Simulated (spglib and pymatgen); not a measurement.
# LaZrTa$_{3}$O$_{11}$: one structure

```cif
data_La4O44Ta12Zr4
_chemical_formula_sum 'La4 Zr4 Ta12 O44'
_space_group_name_H-M_alt 'C2'
_space_group_IT_number 5
_space_group_name_Hall 'C 2y'
_cell_length_a 6.36578
_cell_length_b 10.98579
_cell_length_c 12.58479
_cell_angle_alpha 90.000
_cell_angle_beta 90.201
_cell_angle_gamma 90.000
loop_
_space_group_symop_operation_xyz
  'x, y, z'
  '-x, y, -z'
  'x+1/2, y+1/2, z'
  '-x+1/2, y+1/2, -z'
loop_
_atom_site_label
_atom_site_type_symbol
_atom_site_symmetry_multiplicity
_atom_site_Wyckoff_symbol
_atom_site_fract_x
_atom_site_fract_y
_atom_site_fract_z
_atom_site_occupancy
La1 La 2 b 0.50000 0.83140 0.50000 1
La2 La 2 a 0.00000 0.66700 0.00000 1
Zr1 Zr 4 c 0.18020 0.18030 0.74920 1
Ta1 Ta 4 c 0.32020 0.32270 0.25060 1
Ta2 Ta 4 c 0.35720 0.00130 0.24870 1
Ta3 Ta 2 a 0.00000 0.33020 0.00000 1
Ta4 Ta 2 b 0.50000 0.16570 0.50000 1
O1 O 4 c 0.12290 0.87850 0.24960 1
O2 O 4 c 0.13360 0.12130 0.25090 1
O3 O 4 c 0.25290 0.49460 0.24970 1
O4 O 4 c 0.40810 0.02900 0.40540 1
O5 O 4 c 0.34560 0.28370 0.40440 1
O6 O 4 c 0.24300 0.18930 0.58500 1
O7 O 4 c 0.33810 0.71630 0.08570 1
O8 O 4 c 0.25330 0.31340 0.09560 1
O9 O 4 c 0.09380 0.47100 0.90560 1
O10 O 4 c 0.00450 0.33570 0.29130 1
O11 O 4 c 0.49540 0.16610 0.20880 1
```

Question: Which lines does a powder of this crystal give with Mo Kα radiation (λ = 0.71073 Å)?

Answer: Simulated powder pattern, Mo Kα, λ = 0.71073 Å (kinematic, ideal powder, no thermal factors, no anomalous dispersion; the 30 strongest lines at most, above 1 %, up to 2θ = 45°):

```json
[
 {"2θ (°)": "6.48", "d (Å)": "6.292", "I/Imax (%)": "27", "hkl": "(002)"},
 {"2θ (°)": "7.40", "d (Å)": "5.508", "I/Imax (%)": "72", "hkl": "(110)"},
 {"2θ (°)": "7.42", "d (Å)": "5.493", "I/Imax (%)": "21", "hkl": "(020)"},
 {"2θ (°)": "8.07", "d (Å)": "5.051", "I/Imax (%)": "16", "hkl": "(-1 1 1)"},
 {"2θ (°)": "9.85", "d (Å)": "4.138", "I/Imax (%)": "34", "hkl": "(022)+(112)"},
 {"2θ (°)": "12.97", "d (Å)": "3.146", "I/Imax (%)": "98", "hkl": "(004)"},
 {"2θ (°)": "13.22", "d (Å)": "3.088", "I/Imax (%)": "24", "hkl": "(-2 0 1)"},
 {"2θ (°)": "13.24", "d (Å)": "3.083", "I/Imax (%)": "24", "hkl": "(201)"},
 {"2θ (°)": "13.25", "d (Å)": "3.079", "I/Imax (%)": "46", "hkl": "(-1 3 1)"},
 {"2θ (°)": "13.27", "d (Å)": "3.077", "I/Imax (%)": "46", "hkl": "(131)"},
 {"2θ (°)": "14.35", "d (Å)": "2.844", "I/Imax (%)": "33", "hkl": "(-2 0 2)"},
 {"2θ (°)": "14.40", "d (Å)": "2.836", "I/Imax (%)": "100", "hkl": "(-1 3 2)+(202)"},
 {"2θ (°)": "14.42", "d (Å)": "2.832", "I/Imax (%)": "67", "hkl": "(132)"},
 {"2θ (°)": "16.13", "d (Å)": "2.533", "I/Imax (%)": "16", "hkl": "(-1 3 3)"},
 {"2θ (°)": "16.15", "d (Å)": "2.529", "I/Imax (%)": "16", "hkl": "(133)"},
 {"2θ (°)": "20.74", "d (Å)": "1.974", "I/Imax (%)": "13", "hkl": "(-1 3 5)"},
 {"2θ (°)": "20.78", "d (Å)": "1.971", "I/Imax (%)": "21", "hkl": "(135)+(205)"},
 {"2θ (°)": "22.32", "d (Å)": "1.836", "I/Imax (%)": "53", "hkl": "(330)"},
 {"2θ (°)": "22.38", "d (Å)": "1.831", "I/Imax (%)": "26", "hkl": "(060)"},
 {"2θ (°)": "23.41", "d (Å)": "1.751", "I/Imax (%)": "24", "hkl": "(-1 3 6)"},
 {"2θ (°)": "23.45", "d (Å)": "1.749", "I/Imax (%)": "36", "hkl": "(136)+(206)"},
 {"2θ (°)": "25.87", "d (Å)": "1.588", "I/Imax (%)": "30", "hkl": "(-3 3 4)"},
 {"2θ (°)": "25.94", "d (Å)": "1.584", "I/Imax (%)": "30", "hkl": "(334)"},
 {"2θ (°)": "25.95", "d (Å)": "1.582", "I/Imax (%)": "30", "hkl": "(064)"},
 {"2θ (°)": "26.11", "d (Å)": "1.573", "I/Imax (%)": "16", "hkl": "(008)"},
 {"2θ (°)": "26.28", "d (Å)": "1.563", "I/Imax (%)": "13", "hkl": "(137)+(207)"},
 {"2θ (°)": "26.69", "d (Å)": "1.540", "I/Imax (%)": "12", "hkl": "(-2 6 2)"},
 {"2θ (°)": "26.71", "d (Å)": "1.538", "I/Imax (%)": "12", "hkl": "(262)"},
 {"2θ (°)": "34.65", "d (Å)": "1.193", "I/Imax (%)": "17", "hkl": "(068)+(191)"},
 {"2θ (°)": "34.67", "d (Å)": "1.193", "I/Imax (%)": "12", "hkl": "(338)"}
]
```

Coordinates from mp-1222999 of the Materials Project (computed, not measured). Analysis: spglib and pymatgen, 0.01 Å.
